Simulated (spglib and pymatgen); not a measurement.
# CaMgNi4 in F-43m

Space group F-43m (No. 216); a = 6.9441 Å, b = 6.9441 Å, c = 6.9441 Å, α = 90.00°, β = 90.00°, γ = 90.00°

```
atom  site  symmetry       x       y       z
----  ----  --------  ------  ------  ------
Ca      4b      -43m  0.5000  0.5000  0.5000
Mg      4d      -43m  0.7500  0.7500  0.7500
Ni     16e       .3m  0.1241  0.1241  0.1241
```

All Ni atoms are moved by 0.15 Å along [111], the rest is kept.

**Question.** What space group results, and how do the sites split?

**Answer.** Trigonal, point group 3m (order 6, from 24), Pearson symbol hR6. Geometry alone; nothing is said of energy. Sites in one of the equivalent settings:

Space group R3m, hexagonal axes (No. 160); a = b = 4.9102 Å, c = 12.0276 Å, α = β = 90.00°, γ = 120.00°

```csv
atom,site,symmetry,x,y,z
Ca,3a,3m,0.0000,0.0000,0.5000
Mg,3a,3m,0.0000,0.0000,0.2500
Ni,9b,.m,0.3308,0.1654,0.0289
Ni,3a,3m,0.0000,0.0000,0.8635
```

Coordinates from mp-13434 of the Materials Project (computed, not measured). (spglib and pymatgen; tolerance 0.01 Å.)
